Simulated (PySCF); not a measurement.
Gas-phase reaction: 3 CH2FCF3 → 4 CF + 2 CF4 + 3 H2

Computed with PySCF and rigid-rotor harmonic-oscillator thermochemistry at 1 bar. † marks an energy on the PBE0/def2-TZVP geometry and frequencies; other levels use their own. MP2 and CCSD(T) freeze the core. Open shells (unrestricted): CF (multiplicity 2); the rest are closed-shell singlets. Spin-orbit splitting is ignored; it lowers the true energy and changes the entropy of CF. B3LYP is the form with VWN-RPA correlation. MP2 isn't extrapolated to the basis-set limit. CCSD(T) isn't extrapolated to the basis-set limit.

```json
[
 {"level": "B3LYP/def2-TZVP†", "ΔH°(298 K), kJ": "___"},
 {"level": "CCSD(T)/def2-TZVPP†", "ΔH°(298 K), kJ": "1796"},
 {"level": "M06-2X/def2-TZVP†", "ΔH°(298 K), kJ": "1854"},
 {"level": "MP2/def2-SVP†", "ΔH°(298 K), kJ": "___"},
 {"level": "PBE/def2-TZVP†", "ΔH°(298 K), kJ": "1857"},
 {"level": "PBE0/def2-QZVP†", "ΔH°(298 K), kJ": "___"},
 {"level": "PBE0/def2-TZVP", "ΔH°(298 K), kJ": "1885"}
]
```

Task: Complete the blanks.

Result: 
- B3LYP/def2-TZVP†, ΔH°(298 K), kJ: 1764
- MP2/def2-SVP†, ΔH°(298 K), kJ: 1883
- PBE0/def2-QZVP†, ΔH°(298 K), kJ: 1886
